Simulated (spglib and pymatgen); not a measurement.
The cell below is in an arbitrary setting: basis, origin, orientation and order of atoms are not standard.

```cif
data_Cr2Cs2O14V4
_chemical_formula_sum 'Cr2 Cs2 O14 V4'
_space_group_name_H-M_alt 'P 1'
_space_group_IT_number 1
_cell_length_a 10.30042
_cell_length_b 7.00264
_cell_length_c 10.44973
_cell_angle_alpha 121.779
_cell_angle_beta 131.031
_cell_angle_gamma 98.370
loop_
_space_group_symop_operation_xyz
  'x, y, z'
loop_
_atom_site_label
_atom_site_type_symbol
_atom_site_fract_x
_atom_site_fract_y
_atom_site_fract_z
_atom_site_occupancy
Cr1 Cr 0.34063 0.93200 0.76778 1
Cr2 Cr 0.34063 0.43200 0.76778 1
Cs1 Cs 0.22639 0.56776 0.15354 1
Cs2 Cs 0.45487 0.29624 0.38202 1
O1 O 0.16353 0.03298 0.39944 1
O2 O 0.99782 0.59733 0.32422 1
O3 O 0.12664 0.46801 0.55379 1
O4 O 0.51773 0.83102 0.13612 1
O5 O 0.72368 0.76817 0.47632 1
O6 O 0.68344 0.78295 0.00984 1
O7 O 0.68344 0.26667 0.21134 1
O8 O 0.72368 0.36193 0.82534 1
O9 O 0.99782 0.08105 0.52572 1
O10 O 0.55462 0.39599 0.98177 1
O11 O 0.51773 0.88718 0.75364 1
O12 O 0.95758 0.09583 0.05924 1
O13 O 0.16353 0.97682 0.78192 1
O14 O 0.95758 0.50207 0.71022 1
V1 V 0.83517 0.14290 0.10620 1
V2 V 0.84609 0.65382 0.11712 1
V3 V 0.84609 0.72110 0.42936 1
V4 V 0.83517 0.21018 0.41844 1
```

**Question.** What is the symmetry of this crystal? Give space group, standard cell and sites.

**Answer.** Monoclinic, point group 2/m, Pearson symbol mP22; the primitive cell holds 22 atoms. Sites, in one of the equivalent choices of origin:

Space group P2/c (No. 13); a = 9.0088 Å, b = 4.9940 Å, c = 7.0026 Å, α = 90.00°, β = 99.58°, γ = 90.00°

```
atom  site  symmetry       x       y       z
----  ----  --------  ------  ------  ------
Cs      2f         2  0.5000  0.3858  0.2500
V       4g         1  0.1561  0.0055  0.3725
Cr      2c        -1  0.0000  0.5000  0.0000
O       4g         1  0.3255  0.1169  0.8724
O       4g         1  0.1008  0.1572  0.1089
O       4g         1  0.1912  0.3229  0.4693
O       2e         2  0.0000  0.7140  0.2500
```

The structure is the DFT-relaxed one (GGA, GGA+U or r2SCAN) of Materials Project entry mp-1191871. Analysis: spglib and pymatgen, 0.01 Å.
